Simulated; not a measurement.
Input (B3LYP/LANL2DZ): The .json file is the Basis Set Exchange's LANL2DZ.

Input for the program:
```yaml
crystal:
  periodic: [false, false, false]
  atoms:
    - {symbol: C, position_ang: [1.93167300, -0.23326600, 0.04954200]}
    - {symbol: C, position_ang: [0.62367000, -0.46997200, -0.30476800]}
    - {symbol: O, position_ang: [0.14385400, -1.35576800, -1.08410700]}
    - {symbol: C, position_ang: [-0.40748200, 0.47185200, 0.33305900]}
    - {symbol: O, position_ang: [-0.16589300, 1.38616200, 1.10608100]}
    - {symbol: C, position_ang: [-1.84424900, 0.18758000, -0.07585200]}
    - {symbol: H, position_ang: [2.72525600, -0.85110800, -0.35437400]}
    - {symbol: H, position_ang: [2.17803900, 0.56792400, 0.73121700]}
    - {symbol: H, position_ang: [-1.93564500, 0.24877400, -1.16158200]}
    - {symbol: H, position_ang: [-2.10172200, -0.84158200, 0.17996400]}
    - {symbol: H, position_ang: [-2.51129100, 0.89568500, 0.41709200]}
basis:
  gaussian:
    orbitals: LANL2DZ.json
hamiltonian:
  xc: {name: B3LYP}
total_charge: -1
relax: {f_tol: 0.003, max_steps: 120}
```

From the output:

```
mean field: 0.25 GiB planned
mean field evaluation 32: about -8322.7131 eV, gradient 2.2e-4 eV
mean field -8322.71306895 eV, -305.8540639463 hartree, gradient 1.1e-5 eV, S^2 0.000000; 0 other end points of the search recorded, 0 dependent functions left out
the calculation of the forces begins
reference -8322.71329266 eV, -305.8540721676 hartree; 23, 23 occupied and 41, 41 virtual orbitals, 979 factors
relax step   3: F+E_penalty+E_count = -8322.71306895 eV  Δ(F+E_penalty+E_count) = -1.084e-2 eV  max|allowed force component| = 1.824e-1 eV/Å  Δτ_max = 0.0117 Å  (35 SCF iters, accepted)
these checks for a lower state are left out or cut short: starts, cluster_reference, orbital_swaps, neighbouring_geometries, increment
integrals: 0.03 GiB planned
979 factors; integrals over basis functions are off by at most 3.5e-4 eV
mean field: 0.25 GiB planned
mean field -8322.71370074 eV, -305.8540871641 hartree, gradient 9.2e-6 eV, S^2 0.000000; 0 other end points of the search recorded, 0 dependent functions left out
the calculation of the forces begins
reference -8322.71392439 eV, -305.8540953833 hartree; 23, 23 occupied and 41, 41 virtual orbitals, 979 factors
relax step   4: F+E_penalty+E_count = -8322.71370074 eV  Δ(F+E_penalty+E_count) = -6.318e-4 eV  max|allowed force component| = 5.778e-2 eV/Å  Δτ_max = 0.0034 Å  (28 SCF iters, accepted)
these checks for a lower state are left out or cut short: starts, cluster_reference, orbital_swaps, neighbouring_geometries, increment
integrals: 0.03 GiB planned
979 factors; integrals over basis functions are off by at most 3.5e-4 eV
mean field: 0.25 GiB planned
mean field -8322.71382301 eV, -305.8540916576 hartree, gradient 1.2e-5 eV, S^2 0.000000; 0 other end points of the search recorded, 0 dependent functions left out
the calculation of the forces begins
reference -8322.71404664 eV, -305.8540998756 hartree; 23, 23 occupied and 41, 41 virtual orbitals, 979 factors
relax step   5: F+E_penalty+E_count = -8322.71382301 eV  Δ(F+E_penalty+E_count) = -1.223e-4 eV  max|allowed force component| = 1.121e-2 eV/Å  Δτ_max = 0.0020 Å  (27 SCF iters, accepted)
these checks for a lower state are left out or cut short: starts, cluster_reference, orbital_swaps, neighbouring_geometries, increment
integrals: 0.03 GiB planned
979 factors; integrals over basis functions are off by at most 3.5e-4 eV
mean field: 0.25 GiB planned
mean field -8322.71383020 eV, -305.8540919219 hartree, gradient 3.3e-5 eV, S^2 0.000000; 0 other end points of the search recorded, 0 dependent functions left out
the calculation of the forces begins
reference -8322.71405384 eV, -305.8541001403 hartree; 23, 23 occupied and 41, 41 virtual orbitals, 979 factors
relax step   6: F+E_penalty+E_count = -8322.71383020 eV  Δ(F+E_penalty+E_count) = -7.193e-6 eV  max|allowed force component| = 2.260e-3 eV/Å  Δτ_max = 0.0007 Å  (23 SCF iters, accepted)
integrals: 0.03 GiB planned
979 factors; integrals over basis functions are off by at most 3.5e-4 eV
mean field: 0.25 GiB planned
mean field evaluation 64: about -8322.7136 eV, gradient 2.7e-1 eV
mean field -8322.71383020 eV, -305.8540919219 hartree, gradient 3.3e-5 eV, S^2 0.000000; 1 other end points of the search recorded, 0 dependent functions left out
the calculation of the forces begins
reference -8322.71405384 eV, -305.8541001403 hartree; 23, 23 occupied and 41, 41 virtual orbitals, 979 factors
Total energy: -8322.71405384 eV, -305.8541001403 hartree
Atom 0 at     1.949545    -0.231918     0.052850 Å, force     0.000545     0.001639     0.001400 eV/Å
Atom 1 at     0.623610    -0.468670    -0.303717 Å, force    -0.002260    -0.002117    -0.002000 eV/Å
Atom 2 at     0.139000    -1.389551    -1.112166 Å, force     0.002006     0.001037     0.001091 eV/Å
Atom 3 at    -0.412820     0.469403     0.330408 Å, force     0.000723     0.001623     0.001409 eV/Å
Atom 4 at    -0.155470     1.414158     1.130125 Å, force    -0.000633    -0.001424    -0.001236 eV/Å
Atom 5 at    -1.859287     0.189626    -0.076051 Å, force    -0.000355    -0.000098    -0.000124 eV/Å
Atom 6 at     2.746271    -0.853110    -0.353399 Å, force    -0.000660    -0.000732    -0.000677 eV/Å
Atom 7 at     2.200692     0.572945     0.738102 Å, force     0.001058    -0.000303    -0.000115 eV/Å
Atom 8 at    -1.947400     0.249607    -1.167603 Å, force     0.000050     0.000229    -0.000068 eV/Å
Atom 9 at    -2.114251    -0.845834     0.180200 Å, force     0.000011    -0.000023     0.000243 eV/Å
Atom 10 at    -2.533678     0.899625     0.417523 Å, force    -0.000485     0.000168     0.000076 eV/Å
Dipole moment:    -0.584630     0.316578     0.184928 e Å
```

The dipole moment of an ion depends on the origin.

The geometry given is a B3LYP-D3(BJ)/def2-TZVP minimum.
